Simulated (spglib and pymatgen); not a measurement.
Space group P6/mmm (No. 191); a = 3.0711 Å, b = 3.0711 Å, c = 6.5653 Å, α = 90.00°, β = 90.00°, γ = 120.00°

```tsv
atom	site	symmetry	x	y	z
Ti	1b	6/mmm	0.0000	0.0000	0.5000
Nb	1a	6/mmm	0.0000	0.0000	0.0000
B	4h	3m.	0.3333	0.6667	0.2592
```

Compute the powder pattern for Cu Kα radiation (λ = 1.54184 Å).

Simulated powder pattern, Cu Kα, λ = 1.54184 Å (kinematic, ideal powder, no thermal factors, no anomalous dispersion; the 30 strongest lines at most, above 1 %, up to 2θ = 90°):

```json
[
 {"2θ (°)": "13.49", "I/Imax (%)": "25", "hkl": "(0001)"},
 {"2θ (°)": "27.17", "I/Imax (%)": "30", "hkl": "(0002)"},
 {"2θ (°)": "33.70", "I/Imax (%)": "69", "hkl": "(1 0 -1 0)"},
 {"2θ (°)": "36.45", "I/Imax (%)": "17", "hkl": "(1 0 -1 1)"},
 {"2θ (°)": "41.25", "I/Imax (%)": "2.3", "hkl": "(0003)"},
 {"2θ (°)": "43.81", "I/Imax (%)": "100", "hkl": "(1 0 -1 2)"},
 {"2θ (°)": "54.28", "I/Imax (%)": "4.8", "hkl": "(1 0 -1 3)"},
 {"2θ (°)": "56.03", "I/Imax (%)": "9.0", "hkl": "(0004)"},
 {"2θ (°)": "60.27", "I/Imax (%)": "21", "hkl": "(1 1 -2 0)"},
 {"2θ (°)": "62.08", "I/Imax (%)": "3.4", "hkl": "(1 1 -2 1)"},
 {"2θ (°)": "67.00", "I/Imax (%)": "18", "hkl": "(1 0 -1 4)"},
 {"2θ (°)": "67.32", "I/Imax (%)": "14", "hkl": "(1 1 -2 2)"},
 {"2θ (°)": "70.86", "I/Imax (%)": "7.5", "hkl": "(2 0 -2 0)"},
 {"2θ (°)": "72.53", "I/Imax (%)": "2.5", "hkl": "(2 0 -2 1)"},
 {"2θ (°)": "75.66", "I/Imax (%)": "2.5", "hkl": "(1 1 -2 3)"},
 {"2θ (°)": "77.44", "I/Imax (%)": "17", "hkl": "(2 0 -2 2)"},
 {"2θ (°)": "81.80", "I/Imax (%)": "2.1", "hkl": "(1 0 -1 5)"},
 {"2θ (°)": "85.43", "I/Imax (%)": "1.5", "hkl": "(2 0 -2 3)"},
 {"2θ (°)": "86.87", "I/Imax (%)": "15", "hkl": "(1 1 -2 4)"},
 {"2θ (°)": "89.59", "I/Imax (%)": "1.1", "hkl": "(0006)"}
]
```

Coordinates from mp-1216692 of the Materials Project (computed, not measured). (spglib and pymatgen; tolerance 0.01 Å.)
